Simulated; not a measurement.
Consider the energy of the reaction as written. Reaction: Ti (hcp) + 2 Se (P3₁21) → cell A. The sign is products less reactants.

Cell A: a layer of TiSe2 (CdI2 type, P-3m1), 3 atoms, hexagonal cell of 3.48 Å (10.5 Å²), symmetry P-3m1 within 0.02 Å, 3.1 Å thick under 16 Å of vacuum, in-plane vectors held at the crystal's; planes from bottom to top: Se | Ti | Se; all atoms within 0.5 Å of the crystal's sites, in a cell too small to show a reconstruction; partly filled levels (a metallic host or states in the gap) with PBE; spin state with PBE: run without spin, k-point mesh 10×10×1.
```
CELL_PARAMETERS angstrom
      3.48107     0.00000     0.00000
     -1.74054     3.01470     0.00000
      0.00000     0.00000    18.81343
ATOMIC_POSITIONS crystal
  Se 0.66667 0.33333 0.41681
  Ti 0.00000 0.00000 0.50000
  Se 0.33333 0.66667 0.58319
```

Reference: Ti (hcp, P6₃/mmc), 2 atoms in the cell; spin state with PBE: run without spin, k-point mesh 24×24×14 on the run's own vectors. Conventional cell: a = 2.8867 Å, b = 2.8867 Å, c = 4.5767 Å, α = 90.00°, β = 90.00°, γ = 120.00°.

Reference: Se (P3₁21), 3 atoms in the cell, k-point mesh 12×12×8 on the run's own vectors. Conventional cell: a = b = 4.0658 Å, c = 5.1300 Å, α = β = 90.00°, γ = 120.00°.

Computed with an electronic-structure code (plane waves, PAW), its PAW set soft_1, cutoff 420 eV, 500 eV for r2SCAN. The structures are at rest with PBE+D3(BJ), within the held lattices; other levels are single points on them. Neutral cells; Fermi-Dirac smearing of at most 0.10 eV in the solids, energies taken to zero width. The lattices are those relaxed with PBE+D3(BJ), so at other levels the solids can be strained, which adds to the spread. A dispersion term (D3(BJ), or D4 for r2SCAN) was computed beside these levels and is taken off wherever the name lacks it. No zero-point or thermal terms.

### Question
Estimate the value that r2SCAN+D4 returns for this input.

### Answer
-3.79 eV, for Ti (hcp) + 2 Se (P3₁21) → cell A.

### Question
How does the value move with the functional?

### Answer
```json
[
 {"Method": "PBE", "value (eV)": "-3.42", "less r2SCAN+D4": "0.37"},
 {"Method": "PBE+D3(BJ)", "value (eV)": "-3.00", "less r2SCAN+D4": "0.79"},
 {"Method": "r2SCAN", "value (eV)": "-3.91", "less r2SCAN+D4": "-0.12"}
]
```

The levels shown span 0.91 eV, from r2SCAN (-3.91) to PBE+D3(BJ) (-3.00).

The program is a first-principles code.
